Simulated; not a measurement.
Cell A: a slab of W (bcc, Im-3m) cut along (110), 5 atoms, rhombic cell of 2.76 Å (7.2 Å²), symmetry Cmmm within 0.02 Å, 8.9 Å thick under 16 Å of vacuum, in-plane vectors held at the crystal's; planes from bottom to top: W × 5; all atoms within 0.5 Å of the crystal's sites, in a cell too small to show a reconstruction; spin state with PBE: run without spin, k-point mesh 18×18×1.
```
CELL_PARAMETERS angstrom
      2.75717     0.00000     0.00000
      0.91906     2.59948     0.00000
      0.00000     0.00000    25.00487
ATOMIC_POSITIONS crystal
  W  0.00000 0.00000 0.32290
  W  0.50000 0.50000 0.40973
  W  0.00000 0.00000 0.50000
  W  0.50000 0.50000 0.59027
  W  0.00000 0.00000 0.67710
```

Cell B: a slab of W (bcc, Im-3m) cut along (110), 9 atoms, rhombic cell of 2.76 Å (7.2 Å²), symmetry Cmmm within 0.02 Å, 17.9 Å thick under 16 Å of vacuum, in-plane vectors held at the crystal's; planes from bottom to top: W × 9; all atoms within 0.5 Å of the crystal's sites, in a cell too small to show a reconstruction; spin state with PBE: run without spin, k-point mesh 18×18×1.
```xyz
9
Lattice="2.7572 0.0000 0.0000 0.9191 2.5995 0.0000 0.0000 0.0000 34.0097" Properties=species:S:1:pos:R:3 pbc="T T T"
W      2.7572     0.0000     8.0749
W      1.8381     1.2997    10.2442
W      2.7572     0.0000    12.5043
W      1.8381     1.2997    14.7541
W      2.7572     0.0000    17.0049
W      1.8381     1.2997    19.2556
W      2.7572     0.0000    21.5054
W      1.8381     1.2997    23.7656
W      2.7572     0.0000    25.9349
```

Cell C: a slab of W (bcc, Im-3m) cut along (110), 27 atoms, rhombic cell of 2.76 Å (7.2 Å²), symmetry Cmmm within 0.02 Å, 58.4 Å thick under 16 Å of vacuum, in-plane vectors held at the crystal's; planes from bottom to top: W × 27; all atoms within 0.5 Å of the crystal's sites, in a cell too small to show a reconstruction; spin state with PBE: run without spin, k-point mesh 18×18×1.
```
CELL_PARAMETERS angstrom
      2.75717     0.00000     0.00000
      0.91906     2.59948     0.00000
      0.00000     0.00000    74.53168
ATOMIC_POSITIONS crystal
  W  0.00000 0.00000 0.10830
  W  0.50000 0.50000 0.13742
  W  0.00000 0.00000 0.16774
  W  0.50000 0.50000 0.19792
  W  0.00000 0.00000 0.22815
  W  0.50000 0.50000 0.25833
  W  0.00000 0.00000 0.28855
  W  0.50000 0.50000 0.31876
  W  0.00000 0.00000 0.34896
  W  0.50000 0.50000 0.37917
  W  0.00000 0.00000 0.40938
  W  0.50000 0.50000 0.43958
  W  0.00000 0.00000 0.46979
  W  0.50000 0.50000 0.50000
  W  0.00000 0.00000 0.53021
  W  0.50000 0.50000 0.56042
  W  0.00000 0.00000 0.59062
  W  0.50000 0.50000 0.62083
  W  0.00000 0.00000 0.65104
  W  0.50000 0.50000 0.68124
  W  0.00000 0.00000 0.71145
  W  0.50000 0.50000 0.74167
  W  0.00000 0.00000 0.77185
  W  0.50000 0.50000 0.80208
  W  0.00000 0.00000 0.83226
  W  0.50000 0.50000 0.86258
  W  0.00000 0.00000 0.89170
```

All numbers come from an electronic-structure code, plane waves with PAW, the program's default PAW set, cutoff 420 eV. The structures are at rest with PBE, within the held lattices. Neutral cells; Fermi-Dirac smearing of at most 0.10 eV in the solids, energies taken to zero width. Larger cells are relaxed from a start prepared with the learned potential CHGNet till forces fall under 0.03 eV/Å, which some starts already meet. The structures are the rest points that the relaxations reached, not proven lowest. The runs are scalar-relativistic, without spin-orbit coupling. No correction for cell size. A dispersion term ran beside these levels; it doesn't touch the electrons. Both spins, broadened by a Gaussian of 0.2 eV on the run's mesh.

Q: Put the candidates in order of density of states at the Fermi level (states/eV per atom), highest first, for PBE.

A: A (0.74), B (0.61), C (0.54)
